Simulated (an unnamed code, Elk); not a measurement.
# Bonding as seen by X-rays: Mg3As

The structure of Mg3As used here is made up (a known structure type with other elements) and was relaxed beforehand with r2SCAN. The aim is the Fourier transform of its all-electron density, F(hkl), set beside the sum over free spherical atoms that refinements use.

Program: Elk 11.2.3 (patched build). Level of theory: DFT, PBE, all-electron APW+lo, Dirac cores, scalar-relativistic bands, static density, no spin. Results are calculated unless marked as measured.

This account leaves out most program logs.

The structure was built from a prototype and need not be the compound's stable phase.

### Step 1. The starting structure

The structure is orthorhombic, space group Pmm2 (No. 25). The conventional cell has a = 3.096 Å, b = 5.078 Å, c = 5.246 Å, α = 90.00°, β = 90.00°, γ = 90.00°. Nearest to As lie 10 Mg at 3.02 to 3.09 Å and 2 As at 3.10 Å. Mg has 10 Mg at 3.00 to 3.10 Å and 2 As at 3.07 Å nearest. Nearest to Mg lie 8 Mg at 3.00 to 3.11 Å and 4 As at 3.09 Å. Mg has 4 As at 3.02 to 3.07 Å and 8 Mg at 3.10 to 3.11 Å nearest. Farther neighbours are not listed.

### Step 2. Ground state and structure factors

An all-electron density is needed, since X-rays see the cores too. Task 0 finds the density and task 195 Fourier-transforms it; tshift is off so that phases refer to the origin typed.

The input, elk.in:

```
tasks
  0
  195

xctype
  20

spinpol
  .false.

rgkmax
  7.0

gmaxvr
  14.0

lmaxo
  7

lmaxapw
  8

swidth
  0.002

tshift
  .false.

ramdisk
  .false.

hmaxvr
  5.5

maxscl
  120

epspot
  1e-06

sppath
  './'

avec
  5.85027983862 0.00000000000 0.00000000000
  0.00000000000 9.59539988128 0.00000000000
  0.00000000000 0.00000000000 9.91378739202

atoms
  2
  'As.in'
  1
  0.5000000000 -0.0000000000 0.1629684240   0.000000 0.000000 0.000000
  'Mg.in'
  3
  0.5000000000 0.5000000000 0.8355226372   0.000000 0.000000 0.000000
  0.0000000000 0.5000000000 0.3252072729   0.000000 0.000000 0.000000
  0.0000000000 -0.0000000000 0.6677016659   0.000000 0.000000 0.000000

ngridk
  7 5 4
```

Launch:

```bash
OMP_NUM_THREADS=4 elk
```

The job ended after 29 s (4 threads of Intel Xeon Platinum 8488C (Sapphire Rapids), shared host; peak memory 0.16 GiB; 91 s of CPU time).

SFACRHO.OUT:

```text

h k l indices transformed by vhmat matrix:
   1.000000000       0.000000000       0.000000000    
   0.000000000       1.000000000       0.000000000    
   0.000000000       0.000000000       1.000000000    

      h      k      l  multipl.   |H|            Re(F)            Im(F)           |F|

      0      0      0      1   0.0000000       68.999999      0.62324975E-16   68.999999    
      0      0      1      1  0.63378254       11.348544       17.340574       20.724019    
      0      0     -1      1  0.63378254       11.348544      -17.340574       20.724019    
      0     -1      0      2  0.65481224       20.016859     -0.10895435E-13   20.016859    
      0     -1      1      2  0.91129544       9.7038158       16.016508       18.726788    
      0      1     -1      2  0.91129544       9.7038158      -16.016508       18.726788    
      1      0      0      2   1.0739974      -18.680053      0.46164312E-14   18.680053    
     -1      0      1      2   1.2470568      -26.864199      -15.130494       30.832078    
     -1      0     -1      2   1.2470568      -26.864199       15.130494       30.832078    
     -1      1      0      4   1.2578750      -17.946397     -0.17563731E-14   17.946397    
      0      0      2      1   1.2675651      -26.065993       16.381395       30.786135    
      0      0     -2      1   1.2675651      -26.065993      -16.381395       30.786135    
      0     -2      0      2   1.3096245       52.471208      0.19721309E-13   52.471208    
     -1     -1      1      4   1.4085204      -9.3670921      -44.240785       45.221560    
      1      1     -1      4   1.4085204      -9.3670921       44.240785       45.221560    
      0      1     -2      2   1.4267096      -7.0942057      -44.273319       44.838093    
      0     -1      2      2   1.4267096      -7.0942057       44.273319       44.838093    
      0     -2      1      2   1.4549215       9.5514286       14.662736       17.499303
```

Elk indexes on the primitive cell of elk.in and gives |H| = 4π sin θ/λ in inverse bohr. Below, one row stands for each form hkl of the conventional cell (m members, Friedel mates merged), F is for one primitive cell and the density is static (no thermal factor). Free-atom factors are Waasmaier and Kirfel's, and R is Σm||F|−|F'||/Σm|F|.

```tsv
hkl	m	sin θ/λ (Å⁻¹)	abs F, DFT	neutral atoms	diff.	abs of complex diff.
001	2	0.095	20.724	20.718	+0.006	0.023
010	2	0.099	20.017	20.044	-0.028	0.028
011	4	0.137	18.727	18.594	+0.132	0.133
100	2	0.162	18.680	18.492	+0.188	0.188
101	4	0.188	30.832	30.806	+0.026	0.163
110	4	0.189	17.946	17.764	+0.182	0.182
002	2	0.191	30.786	30.804	-0.018	0.156
020	2	0.197	52.471	52.684	-0.212	0.212
111	8	0.212	45.222	45.442	-0.220	0.230
012	4	0.214	44.838	45.130	-0.292	0.297
021	4	0.219	17.499	17.517	-0.017	0.020
102	4	0.250	15.401	15.466	-0.064	0.064
120	4	0.255	16.151	16.214	-0.063	0.063
112	8	0.269	16.731	16.811	-0.080	0.080
```

### Step 3. The highest occupied states alone

An energy window below the Fermi level keeps the highest occupied states, to see at which angles they scatter; shallow core shells can lie inside it and anion s states outside. No new self-consistency is needed.

Changes to elk.in since step 2:

```diff
@@ -1,3 +1,2 @@
 tasks
-  0
   195
@@ -40,2 +39,5 @@
 
+wsfac
+  -0.180610 0.486880
+
 sppath
```

Launch:

```bash
OMP_NUM_THREADS=4 elk
```

Run time: 4.7 s. Hardware: 4 threads; peak memory 0.16 GiB.

States within 10 eV below the Fermi level hold 9.00 electrons; any levels below the window count with the cores. Their amplitudes can exceed the total, where window and core parts have opposite phase:

```tsv
hkl	sin θ/λ (Å⁻¹)	abs F, window	abs F, all
001	0.095	1.104	20.724
010	0.099	1.004	20.017
011	0.137	0.946	18.727
100	0.162	0.830	18.680
101	0.188	0.620	30.832
110	0.189	0.632	17.946
002	0.191	0.556	30.786
020	0.197	0.300	52.471
111	0.212	0.180	45.222
012	0.214	0.156	44.838
```

### Step 4. Another functional

The difference from free atoms is small, so it is set against the change that PBEsol makes.

Changes to elk.in since step 3:

```diff
@@ -1,2 +1,3 @@
 tasks
+  0
   195
@@ -4,3 +5,3 @@
 xctype
-  20
+  22
 
@@ -39,5 +40,2 @@
 
-wsfac
-  -0.180610 0.486880
-
 sppath
```

Launch:

```bash
OMP_NUM_THREADS=4 elk
```

Run time: 25 s. Hardware: 4 threads; peak memory 0.17 GiB.

Against the first run R = 0.03 %; the largest change is -0.022 at 143.

### Step 5. Basis size

A smaller basis shows how fast F responds to it; the change is likely larger than the basis error of the first run, but doesn't show convergence.

Changes to elk.in since step 4:

```diff
@@ -5,3 +5,3 @@
 xctype
-  22
+  20
 
@@ -11,3 +11,3 @@
 rgkmax
-  7.0
+  5.5
```

Launch:

```bash
OMP_NUM_THREADS=4 elk
```

Elapsed: 19 s, on 4 threads; peak memory 0.17 GiB.

Against the first run R = 0.02 %; the largest change is +0.018 at 123.

### Step 6. A coarser k-mesh

About half the k-points along each axis test the sampling.

Changes to elk.in since step 5:

```diff
@@ -11,3 +11,3 @@
 rgkmax
-  5.5
+  7.0
 
@@ -60,2 +60,2 @@
 ngridk
-  7 5 4
+  4 2 2
```

Launch:

```bash
OMP_NUM_THREADS=4 elk
```

It took 12 s on 4 threads; peak memory 0.16 GiB; 26 s of CPU time.

Against the first run R = 0.03 %; the largest change is +0.113 at 020.

### Step 7. Settings against the effect

```tsv
run	R against the first run (%)	R against neutral atoms, low angle (%)	wall time
PBE, rgkmax 7	0.00	0.44	29 s
PBEsol	0.03	0.45	25 s
rgkmax 5.5	0.02	0.44	19 s
k-mesh 4×2×2	0.03	0.50	12 s
```

### Step 8. Summary of results

```yaml
r_against_neutral_atoms_sin_theta_lambda_0p3_a_minus1: 0.44 %
r_against_neutral_atoms_0p3_to_0p67_a_minus1: 0.24 %
```

In words: Independent neutral atoms miss the calculated amplitudes by R = 0.44 % below 0.3 Å⁻¹ and 0.24 % from there to 0.67 Å⁻¹; by shells, 0.38 % below 0.15 Å⁻¹ (3 forms), 0.45 % 0.15 to 0.3 (15 forms), 0.24 % 0.3 to 0.45 (36 forms), 0.24 % above 0.45 (95 forms). Bonding, aspherical density and the tables' own atoms all enter these figures, and the runs don't part them. The largest change of an amplitude is -0.29 electrons, at 012. R counts amplitudes alone; phases shift too. The window's part falls from 9.0 electrons at the origin to at most 0.15 between 0.45 and 0.67 Å⁻¹. Below 0.3 Å⁻¹ the changes that finished (PBEsol, rgkmax 5.5 and k-mesh 4×2×2) move F by R = 0.13 % at most, against the 0.44 % that separates it from free atoms. A single amplitude moves by up to 0.11 electrons, against 0.29 for the largest difference from free atoms. Part of the difference isn't bonding: the tables are fits to free atoms and ions calculated by other methods than this functional. Thermal motion, anomalous dispersion and extinction are left out.

[Logs are printed without paths, hosts, clocks, repeated set-up lines and the standing remarks that a program may print on its own settings, such as how far it seeks lower states.]

[Hosts, paths, dates, database ids (printed as entryN), source tags and the programs' standing remarks are cut or masked in the printed files.]
